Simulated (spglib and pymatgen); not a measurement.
Space group P-1 (No. 2); a = 5.2566 Å, b = 5.3126 Å, c = 6.3265 Å, α = 73.95°, β = 86.21°, γ = 66.55°

```csv
atom,site,symmetry,x,y,z
Fe,2i,1,0.1946,0.2535,0.7077
P,2i,1,0.1733,0.1253,0.2323
O,2i,1,0.5759,0.1355,0.6465
O,2i,1,0.0900,0.3499,0.3679
O,2i,1,0.9264,0.0449,0.2253
O,2i,1,0.2438,0.2578,0.0032
```

Decompose the zone-centre vibrations into irreducible representations and say which are IR or Raman active.

Point group -1, 12 atoms in the primitive cell, 36 modes. Γ = 18Ag + 18Au. Acoustic: 3Au. IR active: 15Au. Raman active: 18Ag. Silent: none. (Labels as in phonopy's character tables, standard setting.)

Coordinates from mp-753395 of the Materials Project (computed, not measured). Worked out with spglib and pymatgen to 0.01 Å.
